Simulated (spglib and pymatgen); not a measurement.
**Sc6Al16Os7 structure problem**

A powder of Sc6Al16Os7 is cubic.

Simulated powder pattern, Co Kα, λ = 1.79026 Å (kinematic, ideal powder, no thermal factors, no anomalous dispersion; the 18 strongest lines at most, above 1 %, up to 2θ = 90°):

```
2θ (°)  I/Imax (%)
------  ----------
14.44           13
16.69          7.0
23.68          8.8
27.85          9.3
29.11           86
33.74           60
36.87          7.3
41.64          9.7
44.30          6.9
48.46          100
50.84          7.9
57.54           55
60.36           17
67.74          4.8
70.96           14
78.47           21
80.93           25
82.76          4.5
```

### Question
What lattice and cell parameters give these lines?

### Answer
With 1/d² = (h² + k² + l²)/a², the values of sin²θ stand in the ratios 3 : 4 : 8 : 11 : 12 : 16 : 19 : 24 : 27 : 32 : 35 : 44 : 48 : 59 : 64 : 76 : 80 : 83. Centring F, a = b = c = 12.337 Å, α = β = γ = 90.00°. Lines: 14.44° (111), 16.69° (200), 23.68° (220), 27.85° (311), 29.11° (222), 33.74° (400), 36.87° (331), 41.64° (422), 44.30° (333)+(511), 48.46° (440), 50.84° (531), 57.54° (622), 60.36° (444), 67.74° (731)+(553), 70.96° (800), 78.47° (662), 80.93° (840), 82.76° (753)+(911). The structure behind the pattern has space group Fm-3m (No. 225); the lines alone need not fix it.

Structure: Materials Project mp-1194206, relaxed with DFT. By spglib and pymatgen, symprec 0.01 Å.
